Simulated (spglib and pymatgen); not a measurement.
MnO₂ in P4₂/m

Space group P4₂/m (No. 84); a = b = 9.3267 Å, c = 2.8558 Å, α = β = γ = 90.00°

```csv
atom,site,symmetry,x,y,z
Mn,2d,2/m..,0.5000,0.0000,0.0000
Mn,4j,m..,0.2347,0.0183,0.5000
O,4j,m..,0.0848,0.1540,0.5000
O,4j,m..,0.0950,0.4050,0.0000
O,4j,m..,0.3307,0.1134,0.0000
```

**Question.** Expand the sites to the full conventional cell.

**Answer.** 18 atoms, in fractional coordinates:

| atom | x | y | z |
|---|---|---|---|
| Mn | 0.0000 | 0.5000 | 0.5000 |
| Mn | 0.5000 | 0.0000 | 0.0000 |
| Mn | 0.0183 | 0.7653 | 0.0000 |
| Mn | 0.2347 | 0.0183 | 0.5000 |
| Mn | 0.7653 | 0.9817 | 0.5000 |
| Mn | 0.9817 | 0.2347 | 0.0000 |
| O | 0.0848 | 0.1540 | 0.5000 |
| O | 0.1540 | 0.9152 | 0.0000 |
| O | 0.8460 | 0.0848 | 0.0000 |
| O | 0.9152 | 0.8460 | 0.5000 |
| O | 0.0950 | 0.4050 | 0.0000 |
| O | 0.4050 | 0.9050 | 0.5000 |
| O | 0.5950 | 0.0950 | 0.5000 |
| O | 0.9050 | 0.5950 | 0.0000 |
| O | 0.1134 | 0.6693 | 0.5000 |
| O | 0.3307 | 0.1134 | 0.0000 |
| O | 0.6693 | 0.8866 | 0.0000 |
| O | 0.8866 | 0.3307 | 0.5000 |

The structure is the DFT-relaxed one (GGA, GGA+U or r2SCAN) of Materials Project entry mp-796340. By spglib and pymatgen, symprec 0.01 Å.
